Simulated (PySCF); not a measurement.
Gas-phase reaction: 2 H₃SiNH₂ → 2 NH₃ + H₂ + 2 SiH

Method: PySCF energies plus ideal-gas RRHO corrections (1 bar). † marks an energy on the PBE0/def2-TZVP geometry and frequencies; other levels use their own. 6-31G* has spherical d functions here. Open shells (unrestricted): SiH (multiplicity 2); the rest are closed-shell singlets. Spin-orbit splitting is ignored; it lowers the true energy and changes the entropy of SiH. H₃SiNH₂: computed as isolated molecules; such fragments, hydroxides, amides, oligomers or adducts are transient or little studied in the gas.

PBE0/def2-QZVP† gives ΔH°(298 K) = 746 kJ.

Q: What do PBE0/def2-SVP†, HF/6-31G*, PBE/def2-SVP give?

A: PBE0/def2-SVP†: 753 kJ; HF/6-31G*: 647 kJ; PBE/def2-SVP: 741 kJ. For scale, ΔH°(298 K) is 746 kJ at this level, 761 kJ at ωB97M-V/def2-TZVP†, and runs from 647 to 932 kJ over the 20 levels computed.
